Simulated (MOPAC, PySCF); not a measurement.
CH$_{5}$BSi, SMILES `BC=[SiH2]`, neutral singlet in the gas phase. 

Cartesian coordinates (Å):
```xyz
8

B      1.3498     0.3243    -0.0995
C      0.2226    -0.6799    -0.0060
Si    -1.3595    -0.0184     0.0955
H      2.4961    -0.0187    -0.1735
H      1.1043     1.5009    -0.1006
H      0.3855    -1.7541    -0.0013
H     -2.6203    -0.7957     0.1962
H     -1.5784     1.4417     0.0892
```
Charge 0, spin multiplicity 1.

All levels are single points at this geometry (r2SCAN-D4/def2-TZVP); Pople sets use spherical d functions. Orbital energies aren't observables, and empty levels follow the basis.

BP86/6-31G* in PySCF gives gap (eV) = 3.44.

Estimate the gap (eV) from each of these levels: r2SCAN-D4/def2-TZVP in PySCF; B3LYP/LANL2DZ in PySCF; PBE/6-31G* in PySCF; AM1 in MOPAC; PM6 in MOPAC.


```json
[
 {"level": "r2SCAN-D4/def2-TZVP in PySCF", "gap (eV)": "3.71"},
 {"level": "B3LYP/LANL2DZ in PySCF", "gap (eV)": "4.77"},
 {"level": "PBE/6-31G* in PySCF", "gap (eV)": "3.43"},
 {"level": "AM1 in MOPAC", "gap (eV)": "8.56"},
 {"level": "PM6 in MOPAC", "gap (eV)": "7.83"}
]
```
